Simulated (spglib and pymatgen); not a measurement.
```cif
data_Ge2Ni6P
_chemical_formula_sum 'Ni6 Ge2 P1'
_space_group_name_H-M_alt 'P-62m'
_space_group_IT_number 189
_space_group_name_Hall 'P -6 -2'
_cell_length_a 6.07266
_cell_length_b 6.07266
_cell_length_c 3.23165
_cell_angle_alpha 90.000
_cell_angle_beta 90.000
_cell_angle_gamma 120.000
loop_
_atom_site_label
_atom_site_type_symbol
_atom_site_symmetry_multiplicity
_atom_site_Wyckoff_symbol
_atom_site_fract_x
_atom_site_fract_y
_atom_site_fract_z
_atom_site_occupancy
Ni1 Ni 3 f 0.25066 0.25066 0.00000 1
Ni2 Ni 3 g 0.61581 0.61581 0.50000 1
Ge1 Ge 2 c 0.33333 0.66667 0.00000 1
P1 P 1 b 0.00000 0.00000 0.50000 1
```

Question: Decompose the zone-centre vibrations into irreducible representations and say which are IR or Raman active.

Answer: Point group -6m2, 9 atoms in the primitive cell, 27 modes. Γ = 2A1' + 2A2' + 7E' + A1'' + 4A2'' + 2E''. Acoustic: E' + A2''. IR active: 6E' + 3A2''. Raman active: 2A1' + 6E' + 2E''. Silent: 2A2' + A1''. (Labels as in phonopy's character tables, standard setting.)

Question: Can this crystal be polar, piezoelectric or chiral, and how many independent tensor components has it?

Answer: 
| Quantity | Result |
|---|---|
| Point group | -6m2 |
| Centre of inversion | no |
| Chiral (Sohncke) group | no |
| Spontaneous polarisation | forbidden |
| Dielectric tensor | 2 independent; non-zero ε11, ε22, ε33 |
| Piezoelectric tensor | 1 independent; non-zero d11, d12, d26 |
| Elastic tensor | 5 independent; non-zero C11, C12, C13, C22, C23, C33, C44, C55, C66 |

(Cartesian frame: a along x, b in the xy plane; Voigt indices.)

Coordinates from mp-1219800 of the Materials Project (computed, not measured). By spglib and pymatgen, symprec 0.01 Å.
